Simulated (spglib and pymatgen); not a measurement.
The cell below is in an arbitrary setting: basis, origin, orientation and order of atoms are not standard.

```xyz
28
Lattice="-6.3259 -3.6845 9.5606 6.3259 -3.6845 0.0000 0.0000 0.0000 9.5606" Properties=species:S:1:pos:R:3 pbc="T T T"
Co     0.5667    -1.2256     1.7745
Co     2.7325    -4.9101    11.3351
Co     2.7325    -4.9101     6.5548
Co    -1.5990    -4.9101    16.1154
Co    -1.5990    -4.9101    11.3351
Co     0.5667    -1.2256     6.5548
Ga     2.6716    -2.4613     7.2079
Ga    -3.6543    -3.6744    11.9882
Ga    -3.6543    -3.6744    15.4624
Ga     4.7877    -3.6744     5.9018
Ga     0.5667    -3.6886     6.0209
Ga     0.5667    -3.6886    11.8691
Ga     0.5667    -2.0982     8.9450
Ga     1.9468    -4.4928     8.9450
Ga    -0.8133    -4.4928     8.9450
Ga     1.9468    -5.3274    13.7253
Ga     0.5667    -0.3530     4.1647
Ga    -1.5381    -2.4613    10.6821
Ga     0.5667    -6.1316    10.8012
Ga     0.5667    -6.1316    16.6494
Ga     2.6716    -2.4613    10.6821
Ga     4.7877    -3.6744     2.4276
Ga    -1.5381    -2.4613     7.2079
Ga    -0.8133    -5.3274    13.7253
Yb     4.8168    -3.6793     8.9450
Yb     2.6425    -2.4564     4.1647
Yb    -3.6834    -3.6793     8.9450
Yb    -1.5090    -2.4564    13.7253
```

Reduce this cell to its standard setting and name the space group.

Orthorhombic, point group mmm, Pearson symbol oS56; the primitive cell holds 28 atoms. Sites, in one of the equivalent choices of origin:

Space group Cmcm (No. 63); a = 12.6517 Å, b = 7.3691 Å, c = 9.5606 Å, α = 90.00°, β = 90.00°, γ = 90.00°

| atom | site | symmetry | x | y | z |
|---|---|---|---|---|---|
| Yb | 8g | ..m | 0.1641 | 0.1670 | 0.2500 |
| Ga | 16h | 1 | 0.3336 | 0.3323 | 0.0683 |
| Ga | 8f | m.. | 0.0000 | 0.3342 | 0.0559 |
| Ga | 4c | m2m | 0.0000 | 0.1184 | 0.7500 |
| Ga | 8g | ..m | 0.3909 | 0.0566 | 0.2500 |
| Co | 4a | 2/m.. | 0.0000 | 0.0000 | 0.0000 |
| Co | 8e | 2.. | 0.3288 | 0.0000 | 0.0000 |

Structure: Materials Project mp-1193258, relaxed with DFT. Analysis: spglib and pymatgen, 0.01 Å.
